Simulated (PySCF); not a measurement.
Gas-phase reaction: 2 BF₃.NH₃ → 2 B + 4 HF + F₂ + 2 NH

Computed with PySCF (xtb for GFN2) and rigid-rotor harmonic-oscillator thermochemistry at 1 bar. † marks an energy on the PBE0/def2-TZVP geometry and frequencies; other levels use their own. 6-31G* has spherical d functions here. Open shells (unrestricted): B (multiplicity 2), NH (multiplicity 3); the rest are closed-shell singlets. GFN2 has no spin-polarisation term. Spin-orbit splitting is ignored; it lowers the true energy and changes the entropy of B. B3LYP is the form with VWN-RPA correlation. Adducts (BF₃.NH₃) have no counterpoise correction, and HF, PBE, BLYP, B3LYP and PBE0 lack dispersion. BF₃.NH₃: computed as isolated molecules; such fragments, hydroxides, amides, oligomers or adducts are transient or little studied in the gas.

| level | ΔH°(298 K), kJ |
|---|---|
| B3LYP/def2-TZVP† | 3276 |
| BLYP/def2-TZVP† | [?] |
| GFN2-xTB | 4011 |
| HF/6-31G* | 2988 |
| HF/def2-TZVP† | [?] |
| PBE/def2-TZVP† | [?] |
| PBE0/def2-QZVP† | 3319 |
| PBE0/def2-TZVP | [?] |
| LDA/def2-TZVP† | 3770 |
| ωB97X-V/def2-TZVP† | 3346 |

Question: Some entries are withheld; supply them.

Answer: 
- BLYP/def2-TZVP†, ΔH°(298 K), kJ: 3208
- HF/def2-TZVP†, ΔH°(298 K), kJ: 2866
- PBE/def2-TZVP†, ΔH°(298 K), kJ: 3334
- PBE0/def2-TZVP, ΔH°(298 K), kJ: 3344
